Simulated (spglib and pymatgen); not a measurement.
```
CELL_PARAMETERS angstrom
      7.27968     0.00000     0.00000
      0.00000     6.98929     0.00000
      0.00000     0.00000     8.85561
ATOMIC_POSITIONS crystal
  Ho 0.60437 0.25000 0.46099
  Ho 0.39563 0.75000 0.53901
  Ho 0.89563 0.75000 0.96099
  Ho 0.10437 0.25000 0.03901
  Se 0.20920 0.25000 0.63327
  Se 0.79080 0.75000 0.36673
  Se 0.29080 0.75000 0.13327
  Se 0.70920 0.25000 0.86673
  Cl 0.55883 0.75000 0.81723
  Cl 0.44117 0.25000 0.18277
  Cl 0.94117 0.25000 0.31723
  Cl 0.05883 0.75000 0.68277
  O  0.25218 0.25000 0.82207
  O  0.74782 0.75000 0.17793
  O  0.24782 0.75000 0.32207
  O  0.75218 0.25000 0.67793
  O  0.64086 0.92780 0.43254
  O  0.35914 0.07220 0.56746
  O  0.85914 0.07220 0.93254
  O  0.14086 0.92780 0.06746
  O  0.14086 0.57220 0.06746
  O  0.85914 0.42780 0.93254
  O  0.35914 0.42780 0.56746
  O  0.64086 0.57220 0.43254
```

### Question
What is the symmetry of this crystal? Give space group, standard cell and sites.

### Answer
Orthorhombic, point group mmm, Pearson symbol oP24; the primitive cell holds 24 atoms. Sites, in one of the equivalent choices of origin:

Space group Pnma (No. 62); a = 7.280 Å, b = 6.989 Å, c = 8.856 Å, α = 90.00°, β = 90.00°, γ = 90.00°

| atom | site | symmetry | x | y | z |
|---|---|---|---|---|---|
| Ho | 4c | .m. | 0.1044 | 0.2500 | 0.0390 |
| Se | 4c | .m. | 0.2092 | 0.2500 | 0.6333 |
| Cl | 4c | .m. | 0.4412 | 0.2500 | 0.1828 |
| O | 4c | .m. | 0.2478 | 0.7500 | 0.3221 |
| O | 8d | 1 | 0.1409 | 0.5722 | 0.0675 |

Coordinates from mp-23587 of the Materials Project (computed, not measured). By spglib and pymatgen, symprec 0.01 Å.
